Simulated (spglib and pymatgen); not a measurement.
```
NbZn2
1.0
    5.02845     0.00000     0.00000
   -2.51422     4.35477     0.00000
    0.00000     0.00000    16.26019
Nb Zn
8 16
Cartesian
  0.00000   2.90318  10.68051
  2.51422   1.45159   5.57968
  2.51422   1.45159   2.55041
  0.00000   2.90318  13.70978
  0.00000   0.00000   6.65269
  0.00000   0.00000   9.60750
  0.00000   0.00000  14.78279
  0.00000   0.00000   1.47740
  2.51422   2.95444  12.19514
  0.00000   1.40032   4.06505
 -1.30151   3.65460   4.06505
  3.81573   0.70016  12.19514
  1.21272   0.70016  12.19514
  1.30151   3.65460   4.06505
  2.51422   0.00000   8.13010
  1.25711   2.17738   0.00000
 -1.25711   2.17738   8.13010
  2.51422   0.00000   0.00000
  1.25711   2.17738   8.13010
 -1.25711   2.17738   0.00000
  0.00000   2.90318   2.06261
  2.51422   1.45159  14.19758
  2.51422   1.45159  10.19270
  0.00000   2.90318   6.06749
```

Problem. Compute the reciprocal basis b1, b2, b3 (a_i·b_j = 2π δ_ij).

Solution. rows in 1/Å:
```
1.2495  0.7214  0.0000
0.0000  1.4428  0.0000
0.0000  0.0000  0.3864
```

Zone volume 0.6967 Å⁻³.

Problem. Reduce the Γ-centred 5×5×2 Monkhorst–Pack mesh by symmetry and time reversal: how many points are left?

Solution. 10 of 50.

Problem. Give a standard band path and its points in this reciprocal basis.

Solution. Several could match; the one computed here: the path of Hinuma et al. (seekpath, lattice type hP2): Γ–M, M–K, K–Γ, Γ–A, A–L, L–H, H–A, L–M, H–K.

```csv
point,k1,k2,k3
Γ,0.0000,0.0000,0.0000
M,0.5000,0.0000,0.0000
K,0.3333,0.3333,0.0000
A,0.0000,0.0000,0.5000
L,0.5000,0.0000,0.5000
H,0.3333,0.3333,0.5000
```

Structure: Materials Project mp-30798, relaxed with DFT. By spglib and pymatgen, symprec 0.01 Å.
